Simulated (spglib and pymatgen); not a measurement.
```
LuBPt2
1.0
    5.24249     0.00000     0.00000
   -2.62125     4.54013     0.00000
    0.00000     0.00000     7.92784
Lu B Pt
3 3 6
Direct
  0.50000   0.00000   0.50000
  0.50000   0.50000   0.83333
  0.00000   0.50000   0.16667
  0.50000   0.00000   0.00000
  0.50000   0.50000   0.33333
  0.00000   0.50000   0.66667
  0.84806   0.69611   0.50000
  0.15194   0.84806   0.83333
  0.30389   0.15194   0.16667
  0.15194   0.30389   0.50000
  0.84806   0.15194   0.83333
  0.69611   0.84806   0.16667
```

Question: Give the reciprocal lattice vectors (with 2π) and the volume of the Brillouin zone.

Answer: rows in 1/Å:
```
1.1985  0.6920  0.0000
0.0000  1.3839  0.0000
0.0000  0.0000  0.7925
```

Zone volume 1.315 Å⁻³.

Question: How many irreducible k-points remain of a Γ-centred 12×12×4 mesh, with time reversal?

Answer: 57 of 576.

Structure: Materials Project mp-1095320, relaxed with DFT. (spglib and pymatgen; tolerance 0.01 Å.)
